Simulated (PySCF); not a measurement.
Gas-phase reaction: 2 H2S = 2 SH + H2

Method: PySCF energies plus ideal-gas RRHO corrections (1 bar). The comparison is the NASA 1993 polynomial table, which mixes measured and estimated data. † marks an energy on the PBE0/def2-TZVP geometry and frequencies. CCSD(T) freezes the core. Open shells (unrestricted): SH (multiplicity 2); the rest are closed-shell singlets. Spin-orbit splitting is ignored; it lowers the true energy and changes the entropy of SH. CCSD(T) isn't extrapolated to the basis-set limit. The table's entry may be an old estimate for SH (not checked at source).

CCSD(T)/def2-SVP† gives ΔH°(298 K) = 300.8 kJ.

Problem. What does ωB97X-V/def2-TZVP† give, and where does the table lie?

Solution. ωB97X-V/def2-TZVP†: 329.1 kJ. Table: 319.7 kJ.
